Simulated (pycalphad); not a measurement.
All values are pycalphad results on the COST 507 light-alloy database (1999) (1 atm), not direct measurements. No gas phase is included, though pure Al would boil below 2850 K. The database dates from 1999; later assessments differ in places, in temperatures and in the compounds included. Phase fractions are per mole of atoms.

Problem. Give the equilibrium state of Al-85.4Ta (at.%) at 2250 K.

Solution. BCC_A2, fraction 0.833, with 88.1 Ta at.%; SIGMA, fraction 0.167, with 72.1 Ta at.%.

Problem. Give the equilibrium state of Al-85.4Ta (at.%) at 2850 K.

Solution. 
```
T = 2850.00 K, P = 101325 Pa, N = 1 mol of atoms
G = -231149 J/mol, H = 84944 J/mol, S = 110.91 J/(mol K)  (SER reference)
chemical potentials (J/mol): Al -268005, Ta -224848
phase             fraction      x(Al)      x(Ta)
LIQUID              0.6400     0.2110     0.7890
BCC_A2              0.3600     0.0305     0.9695
```

Database names, with the compositions (at.%) that they take in these runs: SIGMA: Ta 72 Al 27. BCC_A2 is bcc.
